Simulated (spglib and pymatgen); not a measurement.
```cif
data_Al8Co8Tm8
_chemical_formula_sum 'Tm8 Al8 Co8'
_space_group_name_H-M_alt 'Amm2'
_space_group_IT_number 38
_space_group_name_Hall 'A 2 -2'
_cell_length_a 8.37799
_cell_length_b 5.36786
_cell_length_c 9.13011
_cell_angle_alpha 90.000
_cell_angle_beta 90.000
_cell_angle_gamma 90.000
loop_
_atom_site_label
_atom_site_type_symbol
_atom_site_symmetry_multiplicity
_atom_site_Wyckoff_symbol
_atom_site_fract_x
_atom_site_fract_y
_atom_site_fract_z
_atom_site_occupancy
Tm1 Tm 4 c 0.20348 0.00000 0.33371 1
Tm2 Tm 4 c 0.32463 0.00000 0.67021 1
Al1 Al 4 c 0.27075 0.00000 0.99608 1
Al2 Al 4 d 0.00000 0.25271 0.08708 1
Co1 Co 2 a 0.00000 0.00000 0.83348 1
Co2 Co 4 e 0.50000 0.23438 0.40896 1
Co3 Co 2 b 0.50000 0.50000 0.67409 1
```

**Question.** Decompose the zone-centre vibrations into irreducible representations and say which are IR or Raman active.

**Answer.** Point group mm2, 12 atoms in the primitive cell, 36 modes. Γ = 12A1 + 5A2 + 10B1 + 9B2. Acoustic: A1 + B1 + B2. IR active: 11A1 + 9B1 + 8B2. Raman active: 11A1 + 5A2 + 9B1 + 8B2. Silent: none. (Labels as in phonopy's character tables, standard setting.)

Structure: Materials Project mp-1216791, relaxed with DFT. Analysis: spglib and pymatgen, 0.01 Å.
